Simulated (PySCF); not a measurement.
Gas-phase reaction: 4 HSiNH₂ = 4 N + H₂ + 2 Si₂H₅

Method: PySCF energies plus ideal-gas RRHO corrections (1 bar). † marks an energy on the PBE0/def2-TZVP geometry and frequencies; other levels use their own. 6-31G* has spherical d functions here. Open shells (unrestricted): N (multiplicity 4), Si₂H₅ (multiplicity 2); the rest are closed-shell singlets. B3LYP is the form with VWN-RPA correlation. HSiNH₂, Si₂H₅: computed as isolated molecules; such fragments, hydroxides, amides, oligomers or adducts are transient or little studied in the gas.

B3LYP/def2-TZVP† gives ΔH°(298 K) = 1913 kJ.

Question: What do M06-2X/def2-TZVP†, HF/6-31G*, PBE0/def2-TZVP give?

Answer: M06-2X/def2-TZVP†: 1914 kJ; HF/6-31G*: 683 kJ; PBE0/def2-TZVP: 1868 kJ. For scale, ΔH°(298 K) is 1913 kJ at this level, 1958 kJ at ωB97M-V/def2-TZVP†, and runs from 683 to 3168 kJ over the 20 levels computed.
